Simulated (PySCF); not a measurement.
Gas-phase reaction: SnCl₂ + 4 ICl → SnI₄ + 6 Cl

Method: PySCF energies (xtb for GFN2) plus ideal-gas RRHO corrections (1 bar). † marks an energy on the PBE0/def2-TZVP geometry and frequencies; other levels use their own. Open shells (unrestricted): Cl (multiplicity 2, electronic degeneracy 6); the rest are closed-shell singlets. GFN2 has no spin-polarisation term. Spin-orbit splitting is ignored; it lowers the true energy and changes the entropy of Cl. I, Sn: scalar-relativistic def2 core potential, no spin-orbit coupling. The harmonic model lacks anharmonicity and excited electronic states, which grow with temperature; levels with a mode under 35 cm⁻¹ are left out. Soft modes under 120 cm⁻¹ make the harmonic entropy rough for SnCl₂, SnI₄.

| level | ΔE electronic, kJ | ΔH°(298 K), kJ | ΔS°(298 K), J/K | ΔG°(1400 K), kJ |
|---|---|---|---|---|
| BLYP/def2-TZVP† | 802 | 806 | 163 | 547 |
| GFN2-xTB | 927 | 932 | 165 | 670 |
| HF/def2-TZVP† | 259 | 263 | 163 | 4 |
| PBE/def2-SVP | 782 | 787 | 161 | 531 |
| PBE/def2-TZVP† | 845 | 850 | 163 | 591 |
| r2SCAN/def2-TZVP† | 747 | 752 | 163 | 492 |
| LDA/def2-TZVP† | 1016 | 1021 | 163 | 762 |
| ωB97M-V/def2-TZVP† | 764 | 768 | 163 | 509 |
| ωB97X-V/def2-TZVP† | 735 | 739 | 163 | 480 |
ΔH° is lowest at HF/def2-TZVP† and highest at LDA/def2-TZVP†. No reference value is set beside these.
